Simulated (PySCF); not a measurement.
Gas-phase reaction: H₂S₂ + 2 SF₂ → H₂ + 4 SF

Method: PySCF energies plus ideal-gas RRHO corrections (1 bar). † marks an energy on the PBE0/def2-TZVP geometry and frequencies; other levels use their own. MP2 and CCSD(T) freeze the core. Open shells (unrestricted): SF (multiplicity 2); the rest are closed-shell singlets. Spin-orbit splitting is ignored; it lowers the true energy and changes the entropy of SF. MP2 isn't extrapolated to the basis-set limit. CCSD(T) isn't extrapolated to the basis-set limit.

```tsv
level	ΔH°(298 K), kJ
CCSD(T)/def2-SVP†	502
CCSD(T)/def2-TZVPP†	567
HF/def2-TZVP†	[?]
M06-2X/def2-TZVP†	586
MP2/def2-TZVPP†	[?]
PBE/def2-SVP	569
r2SCAN/def2-TZVP†	[?]
ωB97M-V/def2-TZVP†	599
ωB97X-V/def2-TZVP†	[?]
```

**Question.** What belongs in the gaps?

**Answer.** 
- HF/def2-TZVP†, ΔH°(298 K), kJ: 353
- MP2/def2-TZVPP†, ΔH°(298 K), kJ: 609
- r2SCAN/def2-TZVP†, ΔH°(298 K), kJ: 581
- ωB97X-V/def2-TZVP†, ΔH°(298 K), kJ: 584
